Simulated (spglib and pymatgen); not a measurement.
# Ce$_{3}$CuSiS$_{7}$: a form to analyse

Space group P6₃ (No. 173); a = b = 10.2084 Å, c = 5.7817 Å, α = β = 90.00°, γ = 120.00°

```csv
atom,site,symmetry,x,y,z
Ce,6c,1,0.3561,0.1238,0.2505
Si,2b,3..,0.3333,0.6667,0.1644
Cu,2a,3..,0.0000,0.0000,0.2739
S,6c,1,0.1643,0.2503,0.2625
S,6c,1,0.1123,0.5243,0.0224
S,2b,3..,0.6667,0.3333,0.0298
```

Task: Compute the powder pattern for Co Kα radiation (λ = 1.79026 Å).

Result: Simulated powder pattern, Co Kα, λ = 1.79026 Å (kinematic, ideal powder, no thermal factors, no anomalous dispersion; the 30 strongest lines at most, above 1 %, up to 2θ = 90°):

```json
[
 {"2θ (°)": "11.62", "d (Å)": "8.841", "I/Imax (%)": "35", "hkl": "(1 0 -1 0)"},
 {"2θ (°)": "21.32", "d (Å)": "4.839", "I/Imax (%)": "28", "hkl": "(1 0 -1 1)"},
 {"2θ (°)": "23.37", "d (Å)": "4.420", "I/Imax (%)": "15", "hkl": "(2 0 -2 0)"},
 {"2θ (°)": "27.06", "d (Å)": "3.826", "I/Imax (%)": "43", "hkl": "(1 1 -2 1)"},
 {"2θ (°)": "29.54", "d (Å)": "3.512", "I/Imax (%)": "100", "hkl": "(2 0 -2 1)"},
 {"2θ (°)": "31.08", "d (Å)": "3.341", "I/Imax (%)": "39", "hkl": "(2 1 -3 0)+(1 2 -3 0)"},
 {"2θ (°)": "36.05", "d (Å)": "2.893", "I/Imax (%)": "10", "hkl": "(2 1 -3 1)+(1 2 -3 1)"},
 {"2θ (°)": "36.08", "d (Å)": "2.891", "I/Imax (%)": "33", "hkl": "(0002)"},
 {"2θ (°)": "38.02", "d (Å)": "2.748", "I/Imax (%)": "29", "hkl": "(1 0 -1 2)"},
 {"2θ (°)": "39.87", "d (Å)": "2.626", "I/Imax (%)": "22", "hkl": "(3 0 -3 1)"},
 {"2θ (°)": "41.07", "d (Å)": "2.552", "I/Imax (%)": "42", "hkl": "(2 2 -4 0)"},
 {"2θ (°)": "41.69", "d (Å)": "2.515", "I/Imax (%)": "7.8", "hkl": "(1 1 -2 2)"},
 {"2θ (°)": "42.82", "d (Å)": "2.452", "I/Imax (%)": "59", "hkl": "(3 1 -4 0)+(1 3 -4 0)"},
 {"2θ (°)": "43.43", "d (Å)": "2.419", "I/Imax (%)": "16", "hkl": "(2 0 -2 2)"},
 {"2θ (°)": "46.72", "d (Å)": "2.257", "I/Imax (%)": "52", "hkl": "(1 3 -4 1)+(3 1 -4 1)"},
 {"2θ (°)": "48.34", "d (Å)": "2.186", "I/Imax (%)": "52", "hkl": "(2 1 -3 2)+(1 2 -3 2)"},
 {"2θ (°)": "55.77", "d (Å)": "1.914", "I/Imax (%)": "11", "hkl": "(3 2 -5 1)+(2 3 -5 1)"},
 {"2θ (°)": "55.79", "d (Å)": "1.913", "I/Imax (%)": "23", "hkl": "(2 2 -4 2)"},
 {"2θ (°)": "57.20", "d (Å)": "1.870", "I/Imax (%)": "30", "hkl": "(3 1 -4 2)+(1 3 -4 2)"},
 {"2θ (°)": "58.57", "d (Å)": "1.830", "I/Imax (%)": "24", "hkl": "(4 1 -5 1)+(1 4 -5 1)"},
 {"2θ (°)": "60.89", "d (Å)": "1.767", "I/Imax (%)": "14", "hkl": "(2 0 -2 3)"},
 {"2θ (°)": "63.93", "d (Å)": "1.691", "I/Imax (%)": "8.6", "hkl": "(5 0 -5 1)"},
 {"2θ (°)": "66.52", "d (Å)": "1.632", "I/Imax (%)": "15", "hkl": "(3 3 -6 1)"},
 {"2θ (°)": "68.63", "d (Å)": "1.588", "I/Imax (%)": "11", "hkl": "(1 5 -6 0)+(5 1 -6 0)"},
 {"2θ (°)": "72.42", "d (Å)": "1.515", "I/Imax (%)": "16", "hkl": "(1 3 -4 3)+(3 1 -4 3)"},
 {"2θ (°)": "78.44", "d (Å)": "1.416", "I/Imax (%)": "9.4", "hkl": "(5 2 -7 0)+(2 5 -7 0)"},
 {"2θ (°)": "80.06", "d (Å)": "1.392", "I/Imax (%)": "21", "hkl": "(1 5 -6 2)+(5 1 -6 2)"},
 {"2θ (°)": "82.07", "d (Å)": "1.363", "I/Imax (%)": "9.3", "hkl": "(4 1 -5 3)+(1 4 -5 3)"},
 {"2θ (°)": "85.96", "d (Å)": "1.313", "I/Imax (%)": "12", "hkl": "(6 1 -7 1)+(1 6 -7 1)"},
 {"2θ (°)": "89.51", "d (Å)": "1.271", "I/Imax (%)": "11", "hkl": "(5 2 -7 2)+(2 5 -7 2)"}
]
```

Structure: Materials Project mp-558375, relaxed with DFT. Worked out with spglib and pymatgen to 0.01 Å.
